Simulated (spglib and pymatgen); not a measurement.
```
CELL_PARAMETERS angstrom
      8.66039     0.00000     0.00000
      0.00000     8.66039     0.00000
      0.00000     0.00000     6.36120
ATOMIC_POSITIONS crystal
  Cs 0.00000 0.50000 0.00000
  Cs 0.50000 0.00000 0.00000
  Sn 0.50000 0.50000 0.50000
  Sn 0.00000 0.00000 0.50000
  I  0.80659 0.69341 0.50000
  I  0.19341 0.30659 0.50000
  I  0.30659 0.80659 0.50000
  I  0.69341 0.19341 0.50000
  I  0.50000 0.50000 0.00000
  I  0.00000 0.00000 0.00000
```

Problem. Write the same structure as an XYZ file.

Solution. 
```xyz
10
Lattice="8.6604 0.0000 0.0000 0.0000 8.6604 0.0000 0.0000 0.0000 6.3612" Properties=species:S:1:pos:R:3 pbc="T T T"
Cs     0.0000     4.3302     0.0000
Cs     4.3302     0.0000     0.0000
Sn     4.3302     4.3302     3.1806
Sn     0.0000     0.0000     3.1806
I      6.9854     6.0052     3.1806
I      1.6750     2.6552     3.1806
I      2.6552     6.9854     3.1806
I      6.0052     1.6750     3.1806
I      4.3302     4.3302     0.0000
I      0.0000     0.0000     0.0000
```

Coordinates from mp-616378 of the Materials Project (computed, not measured). Analysis: spglib and pymatgen, 0.01 Å.
